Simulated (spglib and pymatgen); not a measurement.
```cif
data_B16Lu4Ru4
_chemical_formula_sum 'Lu4 B16 Ru4'
_space_group_name_H-M_alt 'Pbam'
_space_group_IT_number 55
_space_group_name_Hall '-P 2 2ab'
_cell_length_a 5.91027
_cell_length_b 11.41778
_cell_length_c 3.52038
_cell_angle_alpha 90.000
_cell_angle_beta 90.000
_cell_angle_gamma 90.000
loop_
_atom_site_label
_atom_site_type_symbol
_atom_site_symmetry_multiplicity
_atom_site_Wyckoff_symbol
_atom_site_fract_x
_atom_site_fract_y
_atom_site_fract_z
_atom_site_occupancy
Lu1 Lu 4 g 0.12971 0.14953 0.00000 1
B1 B 4 h 0.29128 0.31365 0.50000 1
B2 B 4 h 0.36521 0.46995 0.50000 1
B3 B 4 h 0.38701 0.04745 0.50000 1
B4 B 4 h 0.47716 0.19281 0.50000 1
Ru1 Ru 4 g 0.14183 0.40653 0.00000 1
```

### Question
Describe the stacking of atomic layers parallel to (001) and the surface mesh of an ideal cut.

### Answer
Surface mesh 5.910 Å × 11.418 Å, angle 90.0°, area 67.48 Å². The stacking repeats (up to a lateral shift) every 3.520 Å. Layers (atoms within 0.1 Å grouped), per mesh:

| layer | height (Å) | atoms | gap to next (Å) |
|---|---|---|---|
| 1 | 0.00 | B16 | 1.76 |
| 2 | 1.76 | Lu4 Ru4 | 1.76 |

Structure: Materials Project mp-1191771, relaxed with DFT. (spglib and pymatgen; tolerance 0.01 Å.)
